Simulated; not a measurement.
# 1T-GeClBr monolayer in a perpendicular field

Wanted: the out-of-plane response of the 1T-GeClBr monolayer. A positive field points along +c.

Main program and level: unnamed code; plane-wave DFT, PBE-D3(BJ), built-in PAW.

### 1. Set-up

The cell holds 3 atoms: 1 Br, 1 Ge and 1 Cl. Its edges and angles: a = 3.164 Å, b = 3.164 Å, c = 36.384 Å, α = 90.0°, β = 90.0°, γ = 120.0°. Vacuum lies along c.

Coordinates:

```cif
data_structure
_symmetry_space_group_name_H-M 'P 1'
_symmetry_Int_Tables_number 1
_cell_length_a 3.1636
_cell_length_b 3.1636
_cell_length_c 36.3845
_cell_angle_alpha 90.000
_cell_angle_beta 90.000
_cell_angle_gamma 120.000
_cell_volume 315.37
loop_
_atom_site_label
_atom_site_type_symbol
_atom_site_fract_x
_atom_site_fract_y
_atom_site_fract_z
_atom_site_occupancy
Br1 Br 0.66667 0.33333 0.46311 1
Ge2 Ge 0.00000 0.00000 0.50418 1
Cl3 Cl 0.33333 0.66667 0.53689 1
```

### 2. Relaxing the slab

The starting cell is a guess, so the in-plane lattice and the atoms are relaxed first, with the slab cut off from its images along the normal.

input.yaml

```yaml
crystal:
  lattice:
    - [3.16364, 0.0, 0.0]
    - [-1.58182, 2.7397926084, 0.0]
    - [0.0, 0.0, 36.3844938969]
  atoms:
    - { symbol: Br, position: [0.6666666667, 0.3333333333, 0.4631093687] }
    - { symbol: Ge, position: [0.0, 0.0, 0.5041833057] }
    - { symbol: Cl, position: [0.3333333333, 0.6666666667, 0.5368906313] }
  periodic: [true, true, false]
kpoints:
  mp_grid: { grid: [12, 12, 1] }
hamiltonian:
  xc: pbe
  dispersion: d3bj
scf:
  occupations: { method: fermi_dirac, width: 0.05 }
  convergence: { dr2_threshold: 1.0e-09 }
relax:
  f_tol: 0.004
  max_steps: 90
  cell: {}
output:
  write_potential: true
  write_density: true
  volumetric_format: npy
```

The run is started by

```sh
> dft run input.yaml --threads 2 --pin off --max-ram 3072MiB --backend cpu --events-out ev --progress --plain --runs-dir out
```

Numbers of over 12 decimals in the logs are rounded to 6 here.

The log of the run:

```text
Warning: relax.cell: scf.convergence.dr2_threshold = 1e-9 eV is looser than the 1.86455400553e-10 eV advised for a relaxation that steers and ends on the stress (1e-10 eV for each atom of the cell: 3, times the square of relax.cell.stress_2d_tol = 0.05 N/m over 12.7 Å (the atoms' height at the walk's start and 5 Å past either face), 3.942e-2 GPa, over a crystal's default 0.05). What an SCF threshold leaves in a stress goes as its square root, and in the free energy as the threshold itself, and one threshold admits the most on a small cell: [figures from the program's tests cut] Set scf.convergence.dr2_threshold to 1.86455400553e-10 eV or tighter. [rest of the remark cut]
Engine: dft, x86_64-unknown-linux-gnu
Pseudopotentials: kind: paw
Pseudopotential: Br, paw, valence charge 7, recommended cutoff 420 eV (normal), Br.paw
Pseudopotential: Ge, paw, valence charge 14, recommended cutoff 420 eV (normal), Ge.paw
Pseudopotential: Cl, paw, valence charge 7, recommended cutoff 420 eV (normal), Cl.paw
Functional definition: PBE
  parameter kappa = 0.804
  parameter beta = 0.066725
  exchange = pbe_x(kappa = kappa, mu = beta*pi^2/3)
  correlation = pbe_c(beta = beta)
Crystal: 3 atoms, lattice volume = 315.371 Å³
Basis set: ecut = 420 eV, 6073 PW (Γ), exchange–correlation on 48×48×500 points (8 copies of the dense FFT grid, shifted against one another)
Bands: 18, of which v1, the nominal top of the filled ones, is band 14 counted from 1 (13 counted from 0)
Symmetry: 6 space group operations
Space group: P3m1 (ITA 156), of the structure as read, at distance tolerance 6.8e-5 Å
k-points: 19 of 144 (time reversal used)
Non-local potential: Br, projectors of the file, l = 0: 2, l = 1: 2, l = 2: 2
Non-local potential: Ge, projectors of the file, l = 0: 2, l = 1: 2, l = 2: 3, l = 3: 1
Non-local potential: Cl, projectors of the file, l = 0: 2, l = 1: 2, l = 2: 2
PAW form: soft (Blöchl's): semilocal exchange-correlation on the pseudo side does not see the compensation charge
PAW one-centre angular grid: Br, 110 points (default); XC on 64 Gauss nodes
PAW one-centre angular grid: Ge, 590 points (default); XC on 64 Gauss nodes
PAW one-centre angular grid: Cl, 110 points (default); XC on 64 Gauss nodes
Initial density: superposition of atomic densities (neutral atoms: chi_scale 0, normalization atom), corrected by the library's trained network
Initial wavefunctions: pseudopotential atomic-orbital guess
Functional: x = pbe(κ = 0.804, μ = 0.219515), c = pbe(β = 0.066725)
SCF iter   1: F=—  HF=-8154.866551 eV  |F-HF|=—  |Δ(HF+E_count)|=         —  Δρ=2.42e-3  dr2=1.98e-2  ethr=1.77e-3  ⟨swp⟩=16.9  Hψ=3593  notcnv=0
preconditioner: auto → Resta (q_TF=auto, 1.822 Å⁻¹)  ε∞=1.5  [insulator: Δε(μ)=1.331 eV  Ē_g=12.188 eV  σ=0.050 eV  W_gap=1.00  n_scr=20 (ndim 8)  ℏωp=8.7 eV  f_vac=0.818  D(μ)=0.00/eV (n_scr^D=0)  ε∞_Penn≈1.5  vacuum switching on, ρ_ref=1.1e-2 e/Å³]
SCF iter   2: F=—  HF=-8154.865159 eV  |F-HF|=—  |Δ(HF+E_count)|=   1.39e-3  Δρ=1.37e-3  dr2=6.69e-3  ethr=7.08e-5  ⟨swp⟩=3.7  Hψ=1045  notcnv=0
SCF iter   3: F=—  HF=-8154.868573 eV  |F-HF|=—  |Δ(HF+E_count)|=   3.41e-3  Δρ=1.10e-3  dr2=3.05e-2  ethr=2.39e-5  ⟨swp⟩=4.3  Hψ=906  notcnv=0  recentre
SCF iter   4: F=—  HF=-8154.866250 eV  |F-HF|=—  |Δ(HF+E_count)|=   2.32e-3  Δρ=4.46e-4  dr2=2.28e-3  ethr=2.39e-5  ⟨swp⟩=3.4  Hψ=672  notcnv=0
SCF iter   5: F=—  HF=-8154.866594 eV  |F-HF|=—  |Δ(HF+E_count)|=   3.44e-4  Δρ=8.18e-5  dr2=2.99e-5  ethr=8.16e-6  ⟨swp⟩=3.2  Hψ=568  notcnv=0
SCF iter   6: F=—  HF=-8154.866622 eV  |F-HF|=—  |Δ(HF+E_count)|=   2.81e-5  Δρ=3.48e-5  dr2=5.63e-6  ethr=1.07e-7  ⟨swp⟩=3.3  Hψ=785  notcnv=0
SCF iter   7: F=—  HF=-8154.866621 eV  |F-HF|=—  |Δ(HF+E_count)|=   1.71e-6  Δρ=7.01e-6  dr2=1.71e-7  ethr=2.01e-8  ⟨swp⟩=3.1  Hψ=638  notcnv=0
SCF iter   8: F=—  HF=-8154.866548 eV  |F-HF|=—  |Δ(HF+E_count)|=   7.25e-5  Δρ=2.63e-6  dr2=1.50e-8  ethr=6.10e-10  ⟨swp⟩=3.2  Hψ=800  notcnv=0
SCF iter   9: F=—  HF=-8154.866548 eV  |F-HF|=—  |Δ(HF+E_count)|=   2.14e-8  Δρ=8.00e-7  dr2=2.58e-9  ethr=5.36e-11  ⟨swp⟩=3.6  Hψ=785  notcnv=0
SCF iter  10: F=-8154.866548 eV  HF=-8154.866548 eV  |F-HF|=7.46e-11  |Δ(HF+E_count)|=   6.65e-9  Δρ=1.77e-7  dr2=1.14e-10  ethr=3.57e-12  ⟨swp⟩=13.3  Hψ=3043  notcnv=0
SCF 1 converged in 10 iterations: F = -8154.866548 eV  dr2 = 1.14e-10
  greatest PAW one-centre occupation: 0.999 electrons in one spin orbital (limit 2), on the Ge atom at site 1 (counted from 0), in its partial waves of l = 2
relax step   1: F+E_penalty+E_count = -8154.86654815 eV  Δ(F+E_penalty+E_count) = +0.000e0 eV  max|allowed force component| = 6.986e0 eV/Å  Δτ_max = 0.0000 Å  P = +42.379 N/m  Ω = 315.371 Å³  fix = [c, alpha, beta]  reactions: c +0.000 N/m  (10 SCF iters, accepted)
Crystal: 3 atoms, lattice volume = 330.391 Å³
Basis set: ecut = 420 eV, 6565 PW (Γ), exchange–correlation on 48×48×500 points (8 copies of the dense FFT grid, shifted against one another)
Initial density: handed on by an earlier stage of this run
Initial wavefunctions: those handed on with the density
iter 1 solved again at ethr=9.17e-4 eV; its pass at ethr=3.10e-3 eV (dr2=2.57e-1 eV) is discarded
SCF iter   1: F=—  HF=-8157.648582 eV  |F-HF|=—  |Δ(HF+E_count)|=         —  Δρ=4.80e-3  dr2=2.56e-1  ethr=9.17e-4  ⟨swp⟩=1.9  Hψ=2807  notcnv=0
preconditioner: auto → Resta (q_TF=auto, 1.808 Å⁻¹)  ε∞=1.5  [insulator: Δε(μ)=2.142 eV  Ē_g=11.916 eV  σ=0.050 eV  W_gap=1.00  n_scr=20 (ndim 8)  ℏωp=8.7 eV  f_vac=0.806  D(μ)=0.00/eV (n_scr^D=0)  ε∞_Penn≈1.5  vacuum switching on, ρ_ref=1.0e-2 e/Å³]
SCF iter   2: F=—  HF=-8157.643671 eV  |F-HF|=—  |Δ(HF+E_count)|=   4.91e-3  Δρ=3.42e-3  dr2=3.87e-1  ethr=9.15e-4  ⟨swp⟩=4.5  Hψ=856  notcnv=0
SCF iter   3: F=—  HF=-8157.610500 eV  |F-HF|=—  |Δ(HF+E_count)|=   3.32e-2  Δρ=2.05e-3  dr2=8.71e-2  ethr=9.15e-4  ⟨swp⟩=3.8  Hψ=790  notcnv=0
SCF iter   4: F=—  HF=-8157.602753 eV  |F-HF|=—  |Δ(HF+E_count)|=   7.75e-3  Δρ=1.18e-3  dr2=5.69e-3  ethr=3.11e-4  ⟨swp⟩=3.1  Hψ=531  notcnv=0
SCF iter   5: F=—  HF=-8157.603743 eV  |F-HF|=—  |Δ(HF+E_count)|=   9.90e-4  Δρ=2.99e-4  dr2=5.61e-4  ethr=2.03e-5  ⟨swp⟩=2.8  Hψ=669  notcnv=0
SCF iter   6: F=—  HF=-8157.603712 eV  |F-HF|=—  |Δ(HF+E_count)|=   3.08e-5  Δρ=1.00e-4  dr2=3.63e-5  ethr=2.00e-6  ⟨swp⟩=2.7  Hψ=578  notcnv=0
SCF iter   7: F=—  HF=-8157.603729 eV  |F-HF|=—  |Δ(HF+E_count)|=   1.62e-5  Δρ=1.75e-5  dr2=1.57e-6  ethr=1.30e-7  ⟨swp⟩=3.1  Hψ=729  notcnv=0
SCF iter   8: F=—  HF=-8157.603657 eV  |F-HF|=—  |Δ(HF+E_count)|=   7.12e-5  Δρ=5.44e-6  dr2=2.49e-7  ethr=5.59e-9  ⟨swp⟩=2.9  Hψ=710  notcnv=0
[...]
relax step   6: F+E_penalty+E_count = -8160.03537656 eV  Δ(F+E_penalty+E_count) = -1.024e-1 eV  max|allowed force component| = 4.840e-2 eV/Å  Δτ_max = 0.0648 Å  P = +0.196 N/m  Ω = 449.948 Å³  energy of the carried Pulay correction = -3.625e-3 eV  fix = [c, alpha, beta]  reactions: c +0.000 N/m  (9 SCF iters, accepted)
relax step   7: F+E_penalty+E_count = -8160.03612535 eV  Δ(F+E_penalty+E_count) = -7.488e-4 eV  max|allowed force component| = 2.592e-2 eV/Å  Δτ_max = 0.0099 Å  P = -0.038 N/m  Ω = 453.270 Å³  energy of the carried Pulay correction = -3.699e-3 eV  fix = [c, alpha, beta]  reactions: c -0.000 N/m  (7 SCF iters, accepted)
relax step   8: F+E_penalty+E_count = -8160.03618433 eV  Δ(F+E_penalty+E_count) = -5.898e-5 eV  max|allowed force component| = 2.134e-3 eV/Å  Δτ_max = 0.0028 Å  P = +0.004 N/m  Ω = 453.115 Å³  energy of the carried Pulay correction = -3.695e-3 eV  fix = [c, alpha, beta]  reactions: c +0.000 N/m  (7 SCF iters, accepted)
relax step   9: F+E_penalty+E_count = -8160.11922194 eV  Δ(F+E_penalty+E_count) = -8.304e-2 eV  max|allowed force component| = 3.615e-3 eV/Å  Δτ_max = 0.0000 Å  P = +1.432 N/m  Ω = 453.115 Å³  fix = [c, alpha, beta]  reactions: c +0.000 N/m  stress off target by 1.43e0 N/m on what of the cell is left free  SCF on the basis re-selected at this cell (its energy is not comparable with the rows above)  (9 SCF iters)
relax step  10: F+E_penalty+E_count = -8160.14915205 eV  Δ(F+E_penalty+E_count) = -2.993e-2 eV  max|allowed force component| = 1.574e-2 eV/Å  Δτ_max = 0.0332 Å  P = +0.714 N/m  Ω = 469.522 Å³  energy of the carried Pulay correction = -2.684e-4 eV  fix = [c, alpha, beta]  reactions: c +0.000 N/m  (8 SCF iters, accepted)
relax step  11: F+E_penalty+E_count = -8160.16120949 eV  Δ(F+E_penalty+E_count) = -1.206e-2 eV  max|allowed force component| = 2.808e-2 eV/Å  Δτ_max = 0.0435 Å  P = +0.108 N/m  Ω = 488.119 Å³  energy of the carried Pulay correction = -7.315e-4 eV  fix = [c, alpha, beta]  reactions: c +0.000 N/m  (8 SCF iters, accepted)
relax step  12: F+E_penalty+E_count = -8160.16123698 eV  Δ(F+E_penalty+E_count) = -2.749e-5 eV  max|allowed force component| = 2.965e-2 eV/Å  Δτ_max = 0.0047 Å  P = -0.056 N/m  Ω = 490.530 Å³  energy of the carried Pulay correction = -8.068e-4 eV  fix = [c, alpha, beta]  reactions: c -0.000 N/m  (7 SCF iters, accepted)
relax step  13: F+E_penalty+E_count = -8160.16135661 eV  Δ(F+E_penalty+E_count) = -1.196e-4 eV  max|allowed force component| = 6.345e-4 eV/Å  Δτ_max = 0.0048 Å  P = -0.002 N/m  Ω = 490.334 Å³  energy of the carried Pulay correction = -8.007e-4 eV  fix = [c, alpha, beta]  reactions: c -0.000 N/m  (7 SCF iters, accepted)
iter 1 solved again at ethr=1.63e-6 eV; its pass at ethr=3.10e-3 eV (dr2=4.57e-4 eV) is discarded
SCF iter   1: F=—  HF=-8160.137264 eV  |F-HF|=—  |Δ(HF+E_count)|=         —  Δρ=4.24e-4  dr2=2.53e-5  ethr=1.63e-6  ⟨swp⟩=4.3  Hψ=3725  notcnv=0
preconditioner: auto → Resta (q_TF=auto, 1.693 Å⁻¹)  ε∞=1.5  [insulator: Δε(μ)=2.587 eV  Ē_g=10.087 eV  σ=0.050 eV  W_gap=1.00  n_scr=18 (ndim 8)  ℏωp=7.1 eV  f_vac=0.810  D(μ)=0.00/eV (n_scr^D=0)  ε∞_Penn≈1.5  vacuum switching on, ρ_ref=7.4e-3 e/Å³]
SCF iter   2: F=—  HF=-8160.153835 eV  |F-HF|=—  |Δ(HF+E_count)|=   1.66e-2  Δρ=2.12e-4  dr2=1.05e-5  ethr=9.05e-8  ⟨swp⟩=3.6  Hψ=854  notcnv=0
SCF iter   3: F=—  HF=-8160.159783 eV  |F-HF|=—  |Δ(HF+E_count)|=   5.95e-3  Δρ=9.50e-5  dr2=6.37e-6  ethr=3.75e-8  ⟨swp⟩=2.1  Hψ=539  notcnv=0
SCF iter   4: F=—  HF=-8160.161600 eV  |F-HF|=—  |Δ(HF+E_count)|=   1.82e-3  Δρ=3.08e-5  dr2=6.87e-6  ethr=2.27e-8  ⟨swp⟩=2.1  Hψ=499  notcnv=0
SCF iter   5: F=—  HF=-8160.161807 eV  |F-HF|=—  |Δ(HF+E_count)|=   2.07e-4  Δρ=1.28e-5  dr2=2.86e-7  ethr=2.27e-8  ⟨swp⟩=1.4  Hψ=371  notcnv=0
SCF iter   6: F=—  HF=-8160.161871 eV  |F-HF|=—  |Δ(HF+E_count)|=   6.45e-5  Δρ=2.84e-6  dr2=1.08e-8  ethr=1.02e-9  ⟨swp⟩=2.7  Hψ=524  notcnv=0
SCF iter   7: F=-8160.161880 eV  HF=-8160.161880 eV  |F-HF|=5.15e-7  |Δ(HF+E_count)|=   8.45e-6  Δρ=5.11e-7  dr2=9.97e-10  ethr=3.57e-12  ⟨swp⟩=14.6  Hψ=3366  notcnv=0
SCF 14 converged in 7 iterations: F = -8160.161880 eV  dr2 = 9.97e-10
relax step  14: F+E_penalty+E_count = -8160.16188039 eV  Δ(F+E_penalty+E_count) = -5.238e-4 eV  max|allowed force component| = 6.727e-4 eV/Å  Δτ_max = 0.0000 Å  P = -0.009 N/m  Ω = 490.334 Å³  fix = [c, alpha, beta]  reactions: c -0.000 N/m  stress off target by 8.58e-3 N/m on what of the cell is left free  SCF on the basis re-selected at this cell (its energy is not comparable with the rows above)  (7 SCF iters)
basis re-selected at this cell: Δ(F+E_penalty+E_count) = -5.238e-4 eV, ΔP = -0.007 N/m vs the last step (what re-selecting the basis moved, of the pressure what is left beyond the Pulay correction that the steps carried, after the strain that the cell walked since its last selection, with what the two solves' SCF thresholds leave and, on support functions, any second-order correction that the steps lacked; it is no m [...]
WARN: The input density's exchange-correlation potential varies sharply where the density is thin. Do not read a vacuum level from v_tot or v_xc, or from such a field of the output density. On a cell that repeats whose density bears no net charge and no dipole along the vacuum's axis use v_es (v_loc + v_h of the components); under efield.dipole_correction with no amplitude use v_es + v_field, which holds any external [...]
SCF converged after 7 iterations
Free energy (F): -8160.161880 eV
Harris-Foulkes:  -8160.161880 eV  (|F-HF|=5.15e-7)
Internal energy: -8160.161880 eV  (E = F + TS)
E sigma→0 (E₀):  -8160.161880 eV
Fermi energy:    -5.386524 eV
--- Per-component energies (eV) ---
  E_band       = -521.294960
  E_kinetic    = 400.988446
  E_local      = -43568.235734  (includes V_loc(G=0)·N_el)
  E_nonlocal   = 510.184578
  E_hartree    = 21364.894956
  E_xc         = -445.598118
  E_vxc        = -287.666950  (∫ρ·V_xc dr)
  E_paw        = -4917.648002  (= ΣΔE_a)
  E_vpaw       = -306.354008  (= ΣTr[D̂ρ^β])
  E_aug_tail   = 0.000408  (compensation charges beyond the density's cutoff)
  E_ewald      = 18495.736171
  E_disp       = -0.484586  (pairwise vdW)
  E_smearing   = -0.000000  (= −TS)
  E_closure    = 0.000000  (closes the sum)
  Σ components = -8160.161880   (vs F -8160.161880, Δ=0.00e0)
--- Forces (eV/Å), atoms counted from 1 ---
  atom   1  Br     0.00000000    -0.00000000    -0.00016107
  atom   2  Ge     0.00000000    -0.00000000     0.00067300
  atom   3  Cl    -0.00000000     0.00000000    -0.00051111
  max |Σ_I F_I| component: 8.28e-7 eV/Å
--- 2D stress c σ (N/m, compression-positive) ---
       -0.008576       0.000000       0.000000
        0.000000      -0.008576       0.000000
        0.000000       0.000000      -0.000000
  P = ½ c Tr σ = -0.0086 N/m
--- Band table (eV; the first three rows and the last of 19) ---
  k-point 0: bands = [... 10 lower, -8.4821, -7.8416, -7.8416, -7.2770, -4.1770, -2.8906, -2.8906, -0.5902]
  k-point 1: bands = [... 10 lower, -8.4700, -8.1307, -7.8612, -7.0491, -3.9351, -2.9651, -2.8162, -0.4815]
  k-point 2: bands = [... 10 lower, -8.6431, -8.4100, -7.9185, -6.8256, -3.5775, -2.8608, -2.6325, -0.2368]
  k-point 18: bands = [... 10 lower, -9.8605, -8.4911, -8.3607, -6.8036, -2.4613, -2.2786, -1.8251, 1.8285]
--- Relaxed structure (12 steps of the walk, 12 accepted, 2 SCFs on fresh bases) ---
  F+E_penalty+E_count = -8160.16188039 eV   max|allowed force component| = 6.727e-4 eV/Å   (the final SCF, on the basis selected at the relaxed cell)
  cell:  # Å, volume = 490.3339 Å³
    - [3.944777, 0, 0]
    - [-1.972389, 3.416277, 0]
    - [0, 0, 36.3844938969]
  atoms:
    - { symbol: Br, position: [0.666667, 0.333333, 0.457676] }
    - { symbol: Ge, position: [-2.01323488460656e-19, -4.02646976921316e-19, 0.503364] }
    - { symbol: Cl, position: [0.333333, 0.666667, 0.543143] }
```

Run time: 3.4 min. Hardware: 2 threads of Intel Xeon at 2.50GHz (Skylake/Cascade Lake), shared host; peak memory 0.7 GiB; 6.6 min of CPU time.

Step by step:

```tsv
step	energy less that of the first step (eV)	largest force component (eV/Å)	volume (Å³)
1	0.0000	6.9857	315.37
2	-2.7371	4.3400	330.39
3	-4.1505	1.3822	346.22
4	-4.7760	0.4287	379.50
5	-5.0664	0.1058	413.98
6	-5.1688	0.0484	449.95
7	-5.1696	0.0259	453.27
8	-5.1696	0.0021	453.12
9*	-5.2527	0.0036	453.12
10	-5.2826	0.0157	469.52
11	-5.2947	0.0281	488.12
12	-5.2947	0.0296	490.53
13	-5.2948	0.0006	490.33
14*	-5.2953	0.0007	490.33
```

Relaxation steps marked * repeat the geometry before them on a plane-wave basis chosen anew for their cell, so energy and pressure can jump there.

The run keeps the 6 symmetry operations that it works with, so distortions that break them were not tested.

```tsv
cell as run	before	after	change
a (Å)	3.164	3.945	+24.7 %
b (Å)	3.164	3.945	+24.7 %
```

The atoms that moved most (Å, along periodic axes as changes of fractional coordinates times the final cell, across vacuum about the mean position):

```tsv
atom	dx	dy	dz	length
Cl3	0.000	0.000	0.228	0.228
Br1	0.000	0.000	-0.198	0.198
Ge2	0.000	0.000	-0.030	0.030
```

Final coordinates:

```xyz
3
Lattice="3.9448 0.0000 0.0000 -1.9724 3.4163 0.0000 0.0000 0.0000 36.3845" Properties=species:S:1:pos:R:3
Br    1.9724    1.1388   16.6523
Ge    0.0000    0.0000   18.3146
Cl    0.0000    2.2775   19.7620
```

This step gave:

```
gap on the k-mesh : 2.586 eV
```

The lattice constant a goes from 3.164 to 3.945 Å.

[end of part 1 of 2]

[Logs are printed without paths, hosts, clocks, repeated set-up lines and the standing remarks that a program may print on its own settings, such as how far it seeks lower states.]

[Hosts, paths, dates, database ids (printed as entryN), source tags and the programs' standing remarks are cut or masked in the printed files.]

[Maps of the electrostatic potential energy from the program leave out the sawtooth potential of an applied field or a dipole correction, so their vacuum need not be flat; planar profiles and work functions include it.]
